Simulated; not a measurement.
# P on Cu(111): change of the work function, part 2 of 2

How does P on the fcc site change the work function of Cu(111) as the layer fills?

Plane-wave DFT, PBE, built-in PAW.

So far, work function, upper face (eV): step 2 (the clean slab) 4.79; step 3 (37 atoms, coverage 0.111 ML, cell 3x3) 5.10; step 4 (17 atoms, coverage 0.25 ML, cell 2x2) 5.40.

**5. The covered slab, k-mesh 6×6×1, coverage 0.5 ML**

System of this step: Cu8P (P/Cu(111)). The cell holds 18 atoms: 16 Cu and 2 P. Its edges and angles: a = 5.105 Å, b = 5.105 Å, c = 26.224 Å, α = 90.0°, β = 90.0°, γ = 60.0°. Vacuum lies along c.

Input file input.yaml:

```yaml
crystal:
  lattice:
    - [5.1053109602, 1.0e-10, 0.0]
    - [2.5526554801, 4.4213289858, 0.0]
    - [0.0, 0.0, 26.2244920012]
  atoms:
    - { symbol: Cu, position: [0.0, 0.0, 0.3431906326] }
    - { symbol: Cu, position: [0.1666666667, 0.1666666667, 0.4226672712] }
    - { symbol: Cu, position: [0.3333333333, 0.3333333333, 0.5021439097] }
    - { symbol: Cu, position: [0.0, 0.0, 0.5816205483] }
    - { symbol: Cu, position: [0.0, 0.5, 0.3431906326] }
    - { symbol: Cu, position: [0.1666666667, 0.6666666667, 0.4226672712] }
    - { symbol: Cu, position: [0.3333333333, 0.8333333333, 0.5021439097] }
    - { symbol: Cu, position: [0.0, 0.5, 0.5816205483] }
    - { symbol: Cu, position: [0.5, 0.0, 0.3431906326] }
    - { symbol: Cu, position: [0.6666666667, 0.1666666667, 0.4226672712] }
    - { symbol: Cu, position: [0.8333333333, 0.3333333333, 0.5021439097] }
    - { symbol: Cu, position: [0.5, 0.0, 0.5816205483] }
    - { symbol: Cu, position: [0.5, 0.5, 0.3431906326] }
    - { symbol: Cu, position: [0.6666666667, 0.6666666667, 0.4226672712] }
    - { symbol: Cu, position: [0.8333333333, 0.8333333333, 0.5021439097] }
    - { symbol: Cu, position: [0.5, 0.5, 0.5816205483] }
    - { symbol: P, position: [0.1666666667, 0.1666666667, 0.6568093674] }
    - { symbol: P, position: [0.6666666667, 0.1666666667, 0.6568093674] }
kpoints:
  mp_grid: { grid: [6, 6, 1] }
hamiltonian:
  xc: pbe
scf:
  occupations: { method: fermi_dirac, width: 0.1 }
  convergence: { dr2_threshold: 1.0e-08 }
efield:
  axis: 3
  dipole_correction: true
  ramp_position: 0.97
  ramp_width: 0.06
relax:
  f_tol: 0.02
  max_steps: 60
  constraints: [{ sites: [0, 1, 4, 5, 8, 9, 12, 13] }]
output:
  dos: { projected: true, e_range: [-8, 4] }
  write_potential: true
  write_density: true
  volumetric_format: npy
  elf: true
```

Launch:

```sh
> dft run input.yaml --threads 4 --pin off --max-ram 16384MiB --backend cpu --events-out ev --progress --plain --runs-dir out
```

Wall time 4.9 min (4 threads of Arm Neoverse V1, shared host); peak memory 3.2 GiB.

Step by step:

| step | energy less that of the first step (eV) | largest force component (eV/Å) |
| --- | --- | --- |
| 1 | 0.0000 | 0.9476 |
| 2 | -0.1242 | 0.6389 |
| 3 | -0.2036 | 0.2506 |
| 4 | -0.2122 | 0.0909 |
| 5 | -0.2134 | 0.0053 |

Forces are held to the 4 operations that the run works with; a distortion that breaks them can't arise in this run.

The atoms that moved most (Å):

| atom | dx | dy | dz | length |
| --- | --- | --- | --- | --- |
| P18 | 0.000 | 0.090 | -0.138 | 0.165 |
| P17 | 0.000 | 0.090 | -0.138 | 0.165 |
| Cu16 | 0.000 | 0.038 | 0.046 | 0.059 |
| Cu8 | 0.000 | 0.038 | 0.046 | 0.059 |
| Cu12 | 0.000 | -0.020 | 0.039 | 0.044 |
| Cu4 | 0.000 | -0.020 | 0.039 | 0.044 |
| Cu15 | 0.000 | -0.001 | 0.019 | 0.019 |
| Cu7 | 0.000 | -0.001 | 0.019 | 0.019 |

The relaxed structure:

```xyz
18
Lattice="5.1053 0.0000 0.0000 2.5527 4.4213 0.0000 0.0000 0.0000 26.2245" Properties=species:S:1:pos:R:3
Cu    0.0000    0.0000    9.0000
Cu    1.2763    0.7369   11.0842
Cu    2.5527    1.4825   13.1657
Cu    0.0000   -0.0199   15.2914
Cu    1.2763    2.2107    9.0000
Cu    2.5527    2.9476   11.0842
Cu    3.8290    3.6839   13.1874
Cu    1.2763    2.2485   15.2986
Cu    2.5527    0.0000    9.0000
Cu    3.8290    0.7369   11.0842
Cu    5.1053    1.4825   13.1657
Cu    2.5527   -0.0199   15.2914
Cu    3.8290    2.2107    9.0000
Cu    5.1053    2.9476   11.0842
Cu    6.3816    3.6839   13.1874
Cu    3.8290    2.2485   15.2986
P     1.2763    0.8270   17.0860
P     3.8290    0.8270   17.0860
```

The density of states has structure finer than the step of the table below, so its rows give means over 0.5 eV, whole bins alone (the curve runs from -8 to 1.98 eV). Peaks (eV: height): -2.83: 76.4, -2.74: 109, -2.68: 89.5, -2.59: 74.0, -2.02: 74.3, -1.80: 84.6, -1.59: 96.4.

Table of density of states by energy, zero at the Fermi level; means over each step:

| energy (eV) | density of states (states/eV a cell) |
| --- | --- |
| -7.5 | 2.00 |
| -7.0 | 2.10 |
| -6.5 | 2.63 |
| -6.0 | 3.84 |
| -5.5 | 6.77 |
| -5.0 | 11.4 |
| -4.5 | 21.7 |
| -4.0 | 34.5 |
| -3.5 | 43.2 |
| -3.0 | 59.2 |
| -2.5 | 55.9 |
| -2.0 | 58.4 |
| -1.5 | 41.2 |
| -1.0 | 8.83 |
| -0.5 | 6.33 |
| 0.0 | 8.20 |
| 0.5 | 5.37 |
| 1.0 | 6.12 |
| 1.5 | 5.08 |

The relaxation took 5 steps and lowered the energy by 0.21 eV; the largest force on the free atoms ends at 0.0053 eV/Å.

The covered face has 5.16 eV, +0.38 eV against the clean one; the bare back face has moved by +0.06 eV, a measure of how thin the slab is.

**6. Adsorbate added, k-mesh 12×12×1, coverage 1 ML**

System of this step: Cu4P (P/Cu(111)). The cell holds 5 atoms: 4 Cu and 1 P. Cell: a = 2.553 Å, b = 2.553 Å, c = 26.224 Å, α = 90.0°, β = 90.0°, γ = 60.0°. Vacuum lies along c.

input.yaml, the sections that differ from step 5:

```yaml
crystal:
  lattice:
    - [2.5526554801, 0.0, 0.0]
    - [1.27632774, 2.2106644929, 0.0]
    - [0.0, 0.0, 26.2244920012]
  atoms:
    - { symbol: Cu, position: [0.0, 0.0, 0.3431906326] }
    - { symbol: Cu, position: [0.3333333333, 0.3333333333, 0.4226672712] }
    - { symbol: Cu, position: [0.6666666667, 0.6666666667, 0.5021439097] }
    - { symbol: Cu, position: [0.0, 0.0, 0.5816205483] }
    - { symbol: P, position: [0.3333333333, 0.3333333333, 0.6568093674] }
kpoints:
  mp_grid: { grid: [12, 12, 1] }
relax:
  f_tol: 0.02
  max_steps: 60
  constraints: [{ sites: [0, 1] }]
output:
  write_potential: true
  write_density: true
  volumetric_format: npy
# hamiltonian, scf, efield: as in step 5
```

It took 14 s on 4 threads; peak memory 0.5 GiB; 53 s of CPU time.

Step by step:

| step | energy less that of the first step (eV) | largest force component (eV/Å) |
| --- | --- | --- |
| 1 | 0.0000 | 0.1891 |
| 2 | -0.0048 | 0.1148 |
| 3 | -0.0072 | 0.0080 |

Forces are held to the 6 operations that the run works with; a distortion that breaks them can't arise in this run.

The atoms that moved most (Å):

| atom | dx | dy | dz | length |
| --- | --- | --- | --- | --- |
| P5 | 0.000 | 0.000 | 0.085 | 0.085 |
| Cu4 | 0.000 | 0.000 | 0.051 | 0.051 |
| Cu3 | 0.000 | 0.000 | 0.012 | 0.012 |

The relaxed structure:

```xyz
5
Lattice="2.5527 0.0000 0.0000 1.2763 2.2107 0.0000 0.0000 0.0000 26.2245" Properties=species:S:1:pos:R:3
Cu    0.0000    0.0000    9.0000
Cu    1.2763    0.7369   11.0842
Cu    2.5527    1.4738   13.1800
Cu    0.0000    0.0000   15.3040
P     1.2763    0.7369   17.3095
```

The relaxation took 3 steps and lowered the energy by 0.0072 eV; the largest force on the free atoms ends at 0.0080 eV/Å.

The covered face has 4.48 eV, -0.31 eV against the clean one; the bare back face has moved by +0.09 eV, a measure of how thin the slab is.

**7. Work function against coverage**

This step: plane-wave DFT, PBE, built-in PAW; work function against coverage.

The runs are now put side by side.

Numbers from this step:

* work function of the clean face: 4.786 eV
* largest change of the work function: 0.6099 eV

Table of work function of the covered face by coverage:

| coverage (adsorbates/nm²) | work function of the covered face (eV) |
| --- | --- |
| 0.00 | 4.79 |
| 1.97 | 5.10 |
| 4.43 | 5.40 |
| 8.86 | 5.16 |
| 17.72 | 4.48 |

The dipole per adsorbate comes from the change of the cell's dipole. Coverage, by row:

| coverage (1/nm²) | coverage (ML) | work function (eV) | change (eV) | dipole per adsorbate, positive end outwards (debye) | mean height of the added atoms over the highest substrate atom (Å) |
| --- | --- | --- | --- | --- | --- |
| 1.969 | 0.1111 | 5.104 | 0.3178 | -0.409 | 1.611 |
| 4.43 | 0.25 | 5.396 | 0.6099 | -0.327 | 1.508 |
| 8.86 | 0.5 | 5.162 | 0.3759 | -0.094 | 1.787 |
| 17.72 | 1 | 4.478 | -0.3074 | 0.06 | 2.006 |

**8. Outcome**

- work function of the clean face: 4.79 eV
- work function at 0.11 ML: 5.10 eV
- work function at 0.25 ML: 5.40 eV
- work function at 0.5 ML: 5.16 eV
- work function at 1 ML: 4.48 eV
- dipole per adsorbate at 0.11 ML, positive end outwards: -0.41 D

In words: P raises the work function of Cu(111) at the lowest coverage, by 0.32 eV: the adsorbate layer has its negative end outwards. The change reverses its sign between the lowest and the highest coverage, while the adsorbate's height goes from 1.6 to 2.0 Å. The slab has 4 layers, at the tabulated experimental lattice constant, one starting site was run, and quantum-size effects of a slab this thin can reach one or two tenths of an eV.

[Logs are printed without paths, hosts, clocks, repeated set-up lines and the standing remarks that a program may print on its own settings, such as how far it seeks lower states.]

[Hosts, paths, dates, database ids (printed as entryN), source tags and the programs' standing remarks are cut or masked in the printed files.]

[Maps of the electrostatic potential energy from the program leave out the sawtooth potential of an applied field or a dipole correction, so their vacuum need not be flat; planar profiles and work functions include it.]
